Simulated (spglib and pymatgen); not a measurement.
```
Bi2Ir2O7
1.0
    0.00000     5.17246     5.17246
    5.17246     0.00000     5.17246
    5.17246     5.17246     0.00000
Bi Ir O
4 4 14
Direct
  0.62500   0.12500   0.12500
  0.12500   0.12500   0.62500
  0.12500   0.62500   0.12500
  0.12500   0.12500   0.12500
  0.12500   0.62500   0.62500
  0.62500   0.62500   0.12500
  0.62500   0.12500   0.62500
  0.62500   0.62500   0.62500
  0.70717   0.70717   0.29283
  0.95717   0.95717   0.54283
  0.29283   0.29283   0.70717
  0.54283   0.54283   0.95717
  0.29283   0.70717   0.70717
  0.54283   0.95717   0.95717
  0.70717   0.29283   0.29283
  0.95717   0.54283   0.54283
  0.70717   0.29283   0.70717
  0.95717   0.54283   0.95717
  0.29283   0.70717   0.29283
  0.54283   0.95717   0.54283
  0.25000   0.25000   0.25000
  0.00000   0.00000   0.00000
```

Q: Compute the reciprocal basis b1, b2, b3 (a_i·b_j = 2π δ_ij).

A: rows in 1/Å:
```
-0.6074   0.6074   0.6074
 0.6074  -0.6074   0.6074
 0.6074   0.6074  -0.6074
```

Zone volume 0.8962 Å⁻³.

Q: How many irreducible k-points remain of a Γ-centred 6×6×6 mesh, with time reversal?

A: 16 of 216.

Structure: Materials Project mp-558392, relaxed with DFT. By spglib and pymatgen, symprec 0.01 Å.
